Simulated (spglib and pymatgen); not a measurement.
# BaCu2GeS4 in P3₁21

```cif
data_Ba3Cu6Ge3S12
_chemical_formula_sum 'Ba3 Cu6 Ge3 S12'
_space_group_name_H-M_alt 'P3121'
_space_group_IT_number 152
_space_group_name_Hall 'P 31 2"'
_cell_length_a 6.27703
_cell_length_b 6.27703
_cell_length_c 15.55798
_cell_angle_alpha 90.000
_cell_angle_beta 90.000
_cell_angle_gamma 120.000
loop_
_atom_site_label
_atom_site_type_symbol
_atom_site_symmetry_multiplicity
_atom_site_Wyckoff_symbol
_atom_site_fract_x
_atom_site_fract_y
_atom_site_fract_z
_atom_site_occupancy
Ba1 Ba 3 b 0.43188 0.43188 0.50000 1
Cu1 Cu 6 c 0.42340 0.35432 0.25570 1
Ge1 Ge 3 a 0.28917 0.28917 0.00000 1
S1 S 6 c 0.09525 0.33230 0.33502 1
S2 S 6 c 0.51486 0.04698 0.21901 1
```

Decompose the zone-centre vibrations into irreducible representations and say which are IR or Raman active.

Point group 32, 24 atoms in the primitive cell, 72 modes. Γ = 11A1 + 13A2 + 24E. Acoustic: A2 + E. IR active: 12A2 + 23E. Raman active: 11A1 + 23E. Silent: none. (Labels as in phonopy's character tables, standard setting.)

Coordinates from mp-17947 of the Materials Project (computed, not measured). (spglib and pymatgen; tolerance 0.01 Å.)
